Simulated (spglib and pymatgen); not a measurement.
Rb2NaYF6 in Fm-3m

```cif
data_F24Na4Rb8Y4
_chemical_formula_sum 'Rb8 Na4 Y4 F24'
_space_group_name_H-M_alt 'Fm-3m'
_space_group_IT_number 225
_space_group_name_Hall '-F 4 2 3'
_cell_length_a 9.02685
_cell_length_b 9.02685
_cell_length_c 9.02685
_cell_angle_alpha 90.000
_cell_angle_beta 90.000
_cell_angle_gamma 90.000
loop_
_atom_site_label
_atom_site_type_symbol
_atom_site_symmetry_multiplicity
_atom_site_Wyckoff_symbol
_atom_site_fract_x
_atom_site_fract_y
_atom_site_fract_z
_atom_site_occupancy
Rb1 Rb 8 c 0.25000 0.25000 0.25000 1
Na1 Na 4 b 0.50000 0.50000 0.50000 1
Y1 Y 4 a 0.00000 0.00000 0.00000 1
F1 F 24 e 0.00000 0.00000 0.24250 1
```

**Question.** Decompose the zone-centre vibrations into irreducible representations and say which are IR or Raman active.

**Answer.** Point group m-3m, 10 atoms in the primitive cell, 30 modes. Γ = A1g + Eg + T1g + 2T2g + 5T1u + T2u. Acoustic: T1u. IR active: 4T1u. Raman active: A1g + Eg + 2T2g. Silent: T1g + T2u. (Labels as in phonopy's character tables, standard setting.)

Coordinates from mp-13926 of the Materials Project (computed, not measured). Worked out with spglib and pymatgen to 0.01 Å.
